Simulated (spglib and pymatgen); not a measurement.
Space group Pnma (No. 62); a = 7.2885 Å, b = 7.0704 Å, c = 5.5453 Å, α = β = γ = 90.00°

```csv
atom,site,symmetry,x,y,z
Er,4c,.m.,0.0282,0.7500,0.3538
Ge,4c,.m.,0.1197,0.2500,0.1439
Pd,8d,1,0.3164,0.0512,0.4141
```

Task: Describe the stacking of atomic layers parallel to (010) and the surface mesh of an ideal cut.

Result: Surface mesh 5.545 Å × 7.288 Å, angle 90.0°, area 40.42 Å². The stacking repeats (up to a lateral shift) every 7.070 Å. Layers (atoms within 0.1 Å grouped), per mesh:

```csv
layer,height (Å),atoms,gap to next (Å)
1,0.00,Pd2,0.72
2,0.72,Pd2,1.41
3,2.13,Er2 Ge2,1.41
4,3.54,Pd2,0.72
5,4.26,Pd2,1.41
6,5.67,Er2 Ge2,1.41
```

Coordinates from mp-20819 of the Materials Project (computed, not measured). Analysis: spglib and pymatgen, 0.01 Å.
